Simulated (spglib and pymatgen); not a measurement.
# Yb4Bi3 in I-43d

Space group I-43d (No. 220); a = 9.642 Å, b = 9.642 Å, c = 9.642 Å, α = 90.00°, β = 90.00°, γ = 90.00°

| atom | site | symmetry | x | y | z |
|---|---|---|---|---|---|
| Yb | 16c | .3. | 0.1754 | 0.1754 | 0.1754 |
| Bi | 12b | -4.. | 0.1250 | 0.5000 | 0.2500 |

In the conventional cell, repeated periodically, the Bi atom at (0.1250, 0.5000, 0.2500) of the first cell is removed; no atom relaxes.

**Question.** Which space group has the crystal after this change?

**Answer.** Tetragonal, point group -4 (order 4, from 24), Pearson symbol tP27. Geometry alone; nothing is said of energy. Sites in one of the equivalent settings:

Space group P-4 (No. 81); a = 9.642 Å, b = 9.642 Å, c = 9.642 Å, α = 90.00°, β = 90.00°, γ = 90.00°

```tsv
atom	site	symmetry	x	y	z
Yb	4h	1	0.5746	0.1754	0.0504
Yb	4h	1	0.1754	0.0746	0.8004
Yb	4h	1	0.3246	0.4254	0.3004
Yb	4h	1	0.3246	0.0746	0.4496
Bi	4h	1	0.3750	0.7500	0.3750
Bi	2g	2..	0.0000	0.5000	0.2500
Bi	4h	1	0.2500	0.1250	0.1250
Bi	1b	-4..	0.0000	0.0000	0.5000
```

The structure is the DFT-relaxed one (GGA, GGA+U or r2SCAN) of Materials Project entry mp-23310. By spglib and pymatgen, symprec 0.01 Å.
